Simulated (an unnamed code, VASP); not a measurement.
# HfTe in two plane-wave programs, part 2 of 2

One calculation is typed for both programs; each brings its own data sets. How far apart do they land? The cell is generated by rule, not measured, and may not be a known phase. The cell is taken from a series of runs on this material, whose earlier steps may have relaxed, scaled, displaced or heated it; both programs get it as it stands.

VASP 6.6.1 and the unnamed code.

So far: Starting point; the unnamed code: zone-centre phonons, PBE.

## (3) VASP: zone-centre phonons, PBE

Level of this step: PBE; plane waves and PAW (Hf_pv, Te); invented cell (VASP).

The same cell, functional, mesh and smearing now go to VASP, with its own data sets.

Lines of VASP's logs that name or quote its potential files are left out.

File INCAR:

```
SYSTEM = HfTe
PREC = Accurate
ENCUT = 500
EDIFF = 1E-08
NELM = 120
ISMEAR = 1
SIGMA = 0.2
LREAL = .FALSE.
ALGO = Normal
GGA = PE
NBANDS = 14
LASPH = .TRUE.
LORBIT = 11
LWAVE = .FALSE.
LCHARG = .FALSE.
ISIF = 2
IBRION = 8
GGA_COMPAT = .FALSE.
KPAR = 2
```

File POSCAR:

```
HfTe
1.0
    0.0000000000      2.9159787789      2.9159787789
    2.9159787789      0.0000000000      2.9159787789
    2.9159787789      2.9159787789      0.0000000000
Hf Te
1 1
Direct
    0.0000000000      0.0000000000      0.0000000000
    0.5000000000      0.5000000000      0.5000000000
```

File KPOINTS:

```
Automatic mesh
0
Gamma
12 12 12
0 0 0
```

The projector-augmented-wave data sets are Hf_pv and Te (PBE family, release 64).

The run is started by

```bash
> mpirun -np 2 vasp_std
```

Numbers of over 12 decimals in the logs are rounded to 6 here.

Output:

```text
[banner, memory and clock lines left out]
running    2 mpi-ranks, on    1 nodes
 distrk:  each k-point on    1 cores,    2 groups
 distr:  one band on    1 cores,    1 groups

 POSCAR found type information on POSCAR HfTe
 POSCAR found :  2 types and       2 ions
 LDA part: xc-table for (Slater+PW92), standard interpolation
 POSCAR, INCAR and KPOINTS ok, starting setup
 FFT: planning ... GRIDC
 FFT: planning ... GRID_SOFT
 FFT: planning ... GRID
 WAVECAR not read
 entering main loop
       N       E                     dE             d eps       ncg     rms          rms(c)
DAV:   1     0.445831672776E+02    0.44583E+02   -0.75103E+03  2016   0.975E+02
DAV:   2    -0.115713199047E+02   -0.56154E+02   -0.52814E+02  2672   0.198E+02
DAV:   3    -0.138801872602E+02   -0.23089E+01   -0.22839E+01  2538   0.303E+01
DAV:   4    -0.139096132721E+02   -0.29426E-01   -0.29407E-01  2568   0.425E+00
DAV:   5    -0.139101737686E+02   -0.56050E-03   -0.56046E-03  2646   0.515E-01    0.299E+01
DAV:   6    -0.134240016516E+02    0.48617E+00   -0.89342E-01  2238   0.533E+00    0.201E+01
DAV:   7    -0.134021781778E+02    0.21823E-01   -0.34804E-01  2466   0.351E+00    0.278E+00
DAV:   8    -0.133850741151E+02    0.17104E-01   -0.72626E-02  2166   0.164E+00    0.357E-01
DAV:   9    -0.133850878531E+02   -0.13738E-04   -0.35263E-03  2436   0.435E-01    0.154E-01
DAV:  10    -0.133850999845E+02   -0.12131E-04   -0.13412E-04  2694   0.709E-02    0.770E-02
DAV:  11    -0.133850999794E+02    0.50627E-08   -0.56398E-05  2460   0.464E-02    0.493E-02
DAV:  12    -0.133850957921E+02    0.41874E-05   -0.81737E-06  2322   0.191E-02    0.588E-03
DAV:  13    -0.133850954311E+02    0.36098E-06   -0.55437E-07  2750   0.532E-03    0.280E-03
DAV:  14    -0.133850953795E+02    0.51595E-07   -0.36914E-08  2388   0.126E-03    0.142E-03
DAV:  15    -0.133850953253E+02    0.54149E-07   -0.17170E-09  1524   0.318E-04    0.352E-04
DAV:  16    -0.133850953132E+02    0.12100E-07   -0.17250E-09  1332   0.275E-04    0.151E-04
DAV:  17    -0.133850953215E+02   -0.82307E-08   -0.16994E-10  1260   0.105E-04
   1 F= -.13385095E+02 E0= -.13385900E+02  d E =0.241528E-02
 Linear response reoptimize wavefunctions to high precision
DAV:   1    -0.133850953211E+02    0.32787E-09   -0.16060E-11  1476   0.358E-05
DAV:   2    -0.133850953212E+02   -0.64574E-10   -0.50930E-13  1260   0.156E-05
 Linear response DOF=           2
 Linear response progress:
  Degree of freedom:   1/  2
       N       E                     dE             d eps       ncg     rms          rms(c)
RMM:   1    -0.211621226822E+00   -0.21162E+00    0.53238E+00  5018   0.131E+01
RMM:   2    -0.221698848841E+00   -0.10078E-01   -0.38206E-02  6988   0.128E+00    0.346E-01
RMM:   3    -0.221627947212E+00    0.70902E-04   -0.24754E-03  9070   0.205E-01    0.158E-01
RMM:   4    -0.221398380397E+00    0.22957E-03   -0.17369E-04  9902   0.597E-02    0.968E-02
RMM:   5    -0.221174470067E+00    0.22391E-03   -0.24817E-05  9305   0.305E-02    0.136E-02
RMM:   6    -0.221132910309E+00    0.41560E-04   -0.33754E-06 10251   0.901E-03    0.375E-03
RMM:   7    -0.221127242698E+00    0.56676E-05    0.12619E-05  9785   0.309E-03    0.198E-03
RMM:   8    -0.221122247819E+00    0.49949E-05    0.10384E-05 10124   0.133E-03    0.629E-04
RMM:   9    -0.221120621885E+00    0.16259E-05    0.55430E-06 10602   0.590E-04    0.106E-04
RMM:  10    -0.221120586641E+00    0.35243E-07    0.32805E-06 10410   0.276E-04    0.408E-05
RMM:  11    -0.221120505472E+00    0.81169E-07    0.18159E-06 10396   0.154E-04    0.439E-05
RMM:  12    -0.221120634795E+00   -0.12932E-06    0.10808E-06 10125   0.976E-05    0.888E-05
RMM:  13    -0.221120327715E+00    0.30708E-06    0.61798E-07  9790   0.731E-05    0.434E-05
RMM:  14    -0.221120260450E+00    0.67265E-07    0.35728E-07 11097   0.405E-05    0.287E-05
RMM:  15    -0.221120228232E+00    0.32218E-07    0.20828E-07 10323   0.233E-05    0.259E-05
RMM:  16    -0.221120169965E+00    0.58267E-07    0.12398E-07 10492   0.174E-05    0.157E-05
RMM:  17    -0.221120101649E+00    0.68316E-07    0.74628E-08 10483   0.140E-05    0.178E-06
RMM:  18    -0.221120094595E+00    0.70543E-08    0.39152E-08  9017   0.797E-06    0.734E-07
 first order change of Fermi-energy  -0.27756E-04
 force on displaced ion       1 direction 1 :  -4.196   0.000   0.000
 Linear response progress:
  Degree of freedom:   2/  2
       N       E                     dE             d eps       ncg     rms          rms(c)
RMM:   1    -0.445144545055E-01   -0.44514E-01    0.72852E-02 10625   0.110E+00
RMM:   2    -0.455500831645E-01   -0.10356E-02   -0.17329E-03  7892   0.220E-01    0.280E-01
RMM:   3    -0.457329405139E-01   -0.18286E-03   -0.26246E-04  7423   0.887E-02    0.152E-01
RMM:   4    -0.460876041614E-01   -0.35466E-03   -0.11204E-04  7748   0.563E-02    0.155E-02
RMM:   5    -0.461036159395E-01   -0.16012E-04   -0.73985E-06  7805   0.174E-02    0.502E-03
RMM:   6    -0.461156555146E-01   -0.12040E-04   -0.83116E-07  8242   0.605E-03    0.157E-03
RMM:   7    -0.461135476020E-01    0.21079E-05   -0.61587E-08  7664   0.142E-03    0.577E-04
RMM:   8    -0.461156064003E-01   -0.20588E-05   -0.88477E-09  8427   0.488E-04    0.320E-04
RMM:   9    -0.461158678939E-01   -0.26149E-06   -0.13140E-09  8417   0.136E-04    0.880E-05
RMM:  10    -0.461158611848E-01    0.67091E-08   -0.21062E-09  8498   0.387E-05    0.375E-05
 first order change of Fermi-energy   0.61275E-03
 force on displaced ion       2 direction 1 :  -4.200   0.000   0.000
 Linear response finished
```

From OUTCAR (step 3):

```text
ion  position               nearest neighbor table
   1  0.000  0.000  0.000-   2 2.92   2 2.92   2 2.92   2 2.92   2 2.92   2 2.92
   2  0.500  0.500  0.500-   1 2.92   1 2.92   1 2.92   1 2.92   1 2.92   1 2.92

  LATTYP: Found a face centered cubic cell.
 ALAT       =     5.8319575578

 Subroutine GETGRP returns: Found 48 space group operations
 (whereof 48 operations were pure point group operations)

The static configuration has the point symmetry O_h .

 Found     72 irreducible k-points:

   k-points           NKPTS =     72   k-points in BZ     NKDIM =     72   number of bands    NBANDS=     14

   dimension x,y,z NGX =    30 NGY =   30 NGZ =   30
   dimension x,y,z NGXF=    60 NGYF=   60 NGZF=   60

   ENCUT  =  500.0 eV  36.75 Ry    6.06 a.u.   7.52  7.52  7.52*2*pi/ulx,y,z

   NELECT =      16.0000    total number of electrons

 k-points in reciprocal lattice and weights: Automatic mesh
   0.00000000  0.00000000  0.00000000       0.001
   0.08333333  0.00000000  0.00000000       0.005
   0.16666667  0.00000000  0.00000000       0.005
   0.25000000  0.00000000  0.00000000       0.005
   0.33333333  0.00000000  0.00000000       0.005
   0.41666667  0.00000000  0.00000000       0.005
   0.50000000  0.00000000  0.00000000       0.002
   0.08333333  0.08333333  0.00000000       0.003
   0.16666667  0.08333333  0.00000000       0.014
[...]
-0.33333333  0.50000000  0.16666667       0.007
  -0.25000000  0.50000000  0.25000000       0.003

 average (electrostatic) potential at core
       1 -35.8310       2 -87.7598

  Total       -0.0963375     -0.0963375     -0.0963375      0.0000000      0.0000000     -0.0000000
  in kB       -3.1125974     -3.1125974     -3.1125974      0.0000000      0.0000000     -0.0000000
  external PRESSURE =      -3.1125974 kB  Pullay stress =       0.0000000 kB

  energy-cutoff  :      500.00
  volume of cell :       49.59
      direct lattice vectors                 reciprocal lattice vectors
     0.000000000  2.915978779  2.915978779    -0.171469012  0.171469012  0.171469012
     2.915978779  0.000000000  2.915978779     0.171469012 -0.171469012  0.171469012
     2.915978779  2.915978779  0.000000000     0.171469012  0.171469012 -0.171469012

 POSITION                                       TOTAL-FORCE (eV/Angst)
 -----------------------------------------------------------------------------------
      0.00000      0.00000      0.00000         0.000000     -0.000000     -0.000000
      2.91598      2.91598      2.91598        -0.000000      0.000000      0.000000
 -----------------------------------------------------------------------------------
    total drift:                               -0.000000      0.000000      0.000000

 Eigenvectors and eigenvalues of the dynamical matrix
 ----------------------------------------------------

   1 f  =    3.713562 THz    23.333001 2PiTHz  123.871110 cm-1    15.358053 meV
             X         Y         Z           dx          dy          dz
      0.000000  0.000000  0.000000     0.000000    0.645487    0.000000
      2.915979  2.915979  2.915979     0.000000   -0.763772    0.000000

   2 f  =    3.713562 THz    23.333001 2PiTHz  123.871110 cm-1    15.358053 meV
             X         Y         Z           dx          dy          dz
      0.000000  0.000000  0.000000    -0.645487    0.000000    0.000000
      2.915979  2.915979  2.915979     0.763772    0.000000    0.000000

   3 f  =    3.713562 THz    23.333001 2PiTHz  123.871110 cm-1    15.358053 meV
             X         Y         Z           dx          dy          dz
      0.000000  0.000000  0.000000     0.000000    0.000000   -0.645487
      2.915979  2.915979  2.915979     0.000000    0.000000    0.763772

   4 f/i=    0.000820 THz     0.005154 2PiTHz    0.027362 cm-1     0.003392 meV
             X         Y         Z           dx          dy          dz
      0.000000  0.000000  0.000000     0.763772    0.000000    0.000000
      2.915979  2.915979  2.915979     0.645487    0.000000    0.000000

   5 f/i=    0.000820 THz     0.005154 2PiTHz    0.027362 cm-1     0.003392 meV
             X         Y         Z           dx          dy          dz
      0.000000  0.000000  0.000000     0.000000   -0.763772    0.000000
      2.915979  2.915979  2.915979     0.000000   -0.645487    0.000000

   6 f/i=    0.000820 THz     0.005154 2PiTHz    0.027362 cm-1     0.003392 meV
             X         Y         Z           dx          dy          dz
      0.000000  0.000000  0.000000     0.000000    0.000000    0.763772
      2.915979  2.915979  2.915979     0.000000    0.000000    0.645487

 ELASTIC MODULI CONTR FROM IONIC RELAXATION (kBar)
 Direction    XX          YY          ZZ          XY          YZ          ZX
 --------------------------------------------------------------------------------
 XX           0.0000      0.0000      0.0000      0.0000      0.0000      0.0000
 YY           0.0000      0.0000      0.0000      0.0000      0.0000      0.0000
 ZZ           0.0000      0.0000      0.0000      0.0000      0.0000      0.0000
 XY           0.0000      0.0000      0.0000      0.0000      0.0000      0.0000
 YZ           0.0000      0.0000      0.0000      0.0000      0.0000      0.0000
 ZX           0.0000      0.0000      0.0000      0.0000      0.0000      0.0000
 --------------------------------------------------------------------------------
```

## (4) Differences

Known differences besides the potentials themselves: VASP's run holds the zone centre alone; the data sets hold 42 valence electrons in the unnamed code (on its default PAW (the set named soft_2) files) and 16 in VASP; the cutoff is 420 eV in the unnamed code and 500 eV in VASP. Total energies have different zeros and are not compared.

The two programs side by side:

| quantity | unnamed code | VASP | difference |
| --- | --- | --- | --- |
| optical mode 1 to 3 (cm⁻¹) | 124.7 | 123.9 | +0.64 % |

Modes are paired by rising frequency, not by their patterns, so a pair may set unlike modes beside each other; they are those without the splitting of longitudinal modes.

## (5) Outcome

| Quantity | Value |
| --- | --- |
| r.m.s. difference of the optical zone-centre modes, each program's sorted by frequency (zone-centre phonons, PBE) | 0.79 cm⁻¹ |
| difference in optical mode 1 to 3 (zone-centre phonons, PBE) | +0.6 % |

In words: The r.m.s. difference of the optical zone-centre modes, each program's sorted by frequency is 0.79 cm⁻¹ (zone-centre phonons, PBE). The data sets hold unlike numbers of valence electrons (42 in the unnamed code and 16 in VASP), so part of the differences may come from the potentials. Among the rows given in per cent, the largest difference of the zone-centre phonons, PBE pair is in optical mode 1 to 3, +0.6 %. Such differences can come from data sets, numerical settings and the points named under the comparisons, not from the functional's error against experiment.

[Lines on the potential files, build, host, timing and source positions are cut from VASP's logs without a mark.]

[Logs are printed without paths, hosts, clocks, repeated set-up lines and the standing remarks that a program may print on its own settings, such as how far it seeks lower states.]

[Hosts, paths, dates, database ids (printed as entryN), source tags and the programs' standing remarks are cut or masked in the printed files.]

[VASP runs that did not converge can be left out without a line of their own.]
